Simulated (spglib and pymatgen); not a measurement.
Simulated powder pattern, Fe Kα, λ = 1.93735 Å (kinematic, ideal powder, no thermal factors, no anomalous dispersion; the 14 strongest lines at most, above 1 %, up to 2θ = 90°):

| 2θ (°) | I/Imax (%) |
|---|---|
| 17.60 | 4.9 |
| 33.52 | 100 |
| 35.64 | 20 |
| 40.44 | 33 |
| 44.42 | 20 |
| 46.11 | 12 |
| 48.44 | 7.5 |
| 54.99 | 9.9 |
| 56.73 | 4.4 |
| 58.52 | 21 |
| 62.67 | 17 |
| 69.15 | 26 |
| 70.43 | 12 |
| 87.45 | 6.4 |

Q: To which candidate does the pattern belong?
A) CsMnF4, P4/n, origin choice 1 (No. 85), a = b = 7.9276 Å, c = 6.3302 Å, α = β = γ = 90.00°
B) K2MnF6, P6₃mc (No. 186), a = b = 5.6615 Å, c = 9.2052 Å, α = β = 90.00°, γ = 120.00°
C) KMnF3, P4/mbm (No. 127), a = b = 5.9081 Å, c = 8.3765 Å, α = β = γ = 90.00°
D) Cs2Mn3Te4, Ibam (No. 72), a = 6.6335 Å, b = 13.0377 Å, c = 15.5477 Å, α = β = γ = 90.00°

A: A, CsMnF4, P4/n, origin choice 1 (No. 85), a = b = 7.9276 Å, c = 6.3302 Å, α = β = γ = 90.00°

Other candidates: K2MnF6, DFT-relaxed, Materials Project mp-560127; KMnF3, DFT-relaxed, Materials Project mp-560382; Cs2Mn3Te4, DFT-relaxed, Materials Project mp-5927.

Structure: Materials Project mp-554411, relaxed with DFT. Analysis: spglib and pymatgen, 0.01 Å.
